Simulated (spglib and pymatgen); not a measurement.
```cif
data_BBaFO3Zn
_chemical_formula_sum 'Ba1 Zn1 B1 O3 F1'
_space_group_name_H-M_alt 'P-6'
_space_group_IT_number 174
_space_group_name_Hall 'P -6'
_cell_length_a 5.12724
_cell_length_b 5.12724
_cell_length_c 4.36380
_cell_angle_alpha 90.000
_cell_angle_beta 90.000
_cell_angle_gamma 120.000
loop_
_atom_site_label
_atom_site_type_symbol
_atom_site_symmetry_multiplicity
_atom_site_Wyckoff_symbol
_atom_site_fract_x
_atom_site_fract_y
_atom_site_fract_z
_atom_site_occupancy
Ba1 Ba 1 b 0.00000 0.00000 0.50000 1
Zn1 Zn 1 c 0.33333 0.66667 0.00000 1
B1 B 1 e 0.66667 0.33333 0.00000 1
O1 O 3 j 0.38448 0.30900 0.00000 1
F1 F 1 d 0.33333 0.66667 0.50000 1
```

Q: Compute the powder pattern for Cu Kα radiation (λ = 1.54184 Å).

A: Simulated powder pattern, Cu Kα, λ = 1.54184 Å (kinematic, ideal powder, no thermal factors, no anomalous dispersion; the 30 strongest lines at most, above 1 %, up to 2θ = 90°):

```tsv
2θ (°)	d (Å)	I/Imax (%)	hkl
20.00	4.440	40	(1 0 -1 0)
28.68	3.112	100	(1 0 -1 1)
35.00	2.564	48	(1 1 -2 0)
40.64	2.220	10	(2 0 -2 0)
40.82	2.210	13	(1 1 -2 1)
41.38	2.182	17	(0002)
45.86	1.979	29	(2 0 -2 1)
46.37	1.958	9.5	(1 0 -1 2)
54.69	1.678	8.6	(1 2 -3 0)+(2 1 -3 0)
55.29	1.662	25	(1 1 -2 2)
58.96	1.566	24	(2 1 -3 1)+(1 2 -3 1)
59.39	1.556	6.4	(2 0 -2 2)
62.78	1.480	11	(3 0 -3 0)
67.79	1.382	8.5	(1 0 -1 3)
70.83	1.330	7.6	(1 2 -3 2)+(2 1 -3 2)
73.94	1.282	5.3	(2 2 -4 0)
75.09	1.265	1.8	(1 1 -2 3)
77.51	1.232	2.1	(1 3 -4 0)+(3 1 -4 0)
77.63	1.230	1.4	(2 2 -4 1)
78.01	1.225	12	(3 0 -3 2)
78.63	1.217	5.8	(2 0 -2 3)
81.15	1.185	10	(3 1 -4 1)+(1 3 -4 1)
88.46	1.105	6.8	(2 2 -4 2)
89.07	1.099	8.2	(2 1 -3 3)+(1 2 -3 3)
89.93	1.091	1.6	(0004)
```

The structure is the DFT-relaxed one (GGA, GGA+U or r2SCAN) of Materials Project entry mp-1077866. Analysis: spglib and pymatgen, 0.01 Å.
